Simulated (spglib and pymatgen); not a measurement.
The cell below is in an arbitrary setting: basis, origin, orientation and order of atoms are not standard.

```yaml
crystal:
  lattice:
    - [-2.26820, 3.92864, 0.00000]
    - [4.53640, 0.00000, -8.11955]
    - [0.00000, 0.00000, -8.11955]
  atoms:
    - { symbol: Ba, position: [0.61660, 0.72200, 0.60288] }
    - { symbol: Ba, position: [0.94993, 0.38867, 0.30566] }
    - { symbol: H, position: [0.28326, 0.05533, 0.45427] }
    - { symbol: H, position: [0.94993, 0.38867, 0.97704] }
    - { symbol: H, position: [0.61660, 0.72200, 0.93150] }
    - { symbol: I, position: [0.28326, 0.05533, 0.95427] }
```

Task: Reduce this cell to its standard setting and name the space group.

Result: Trigonal, point group -3m, Pearson symbol hP6; the primitive cell holds 6 atoms. Sites, in one of the equivalent choices of origin:

Space group P-3m1 (No. 164); a = b = 4.5364 Å, c = 8.1196 Å, α = β = 90.00°, γ = 120.00°

```
atom  site  symmetry       x       y       z
----  ----  --------  ------  ------  ------
Ba      2d       3m.  0.3333  0.6667  0.3153
H       2d       3m.  0.6667  0.3333  0.3561
H       1b      -3m.  0.0000  0.0000  0.5000
I       1a      -3m.  0.0000  0.0000  0.0000
```

Coordinates from mp-1018651 of the Materials Project (computed, not measured). (spglib and pymatgen; tolerance 0.01 Å.)
